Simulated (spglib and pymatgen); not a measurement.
## Li2Ti2Sb2O: a form to analyse

The cell below is in an arbitrary setting: basis, origin, orientation and order of atoms are not standard.

```xyz
7
Lattice="4.4251 0.3635 -3.7042 2.1719 3.0631 -1.6179 2.5685 -0.5753 7.5250" Properties=species:S:1:pos:R:3 pbc="T T T"
Li     6.3639     0.5854     2.6497
Li     2.6388     0.5282     2.7072
O      1.0046     0.6627     0.7681
Sb     4.5478     0.7349     0.4948
Sb     4.4549     0.3787     4.8621
Ti     4.3030     2.3760    -1.8930
Ti     2.0905     2.1943    -0.0409
```

What is the symmetry of this crystal? Give space group, standard cell and sites.

Tetragonal, point group 4/mmm, Pearson symbol tI14; the primitive cell holds 7 atoms. Sites, in one of the equivalent choices of origin:

Space group I4/mmm (No. 139); a = 4.089 Å, b = 4.089 Å, c = 14.859 Å, α = 90.00°, β = 90.00°, γ = 90.00°

| atom | site | symmetry | x | y | z |
|---|---|---|---|---|---|
| Li | 4e | 4mm | 0.0000 | 0.0000 | 0.3291 |
| Ti | 4c | mmm. | 0.0000 | 0.5000 | 0.0000 |
| Sb | 4e | 4mm | 0.0000 | 0.0000 | 0.1392 |
| O | 2b | 4/mmm | 0.0000 | 0.0000 | 0.5000 |

Coordinates from mp-1177857 of the Materials Project (computed, not measured). Analysis: spglib and pymatgen, 0.01 Å.
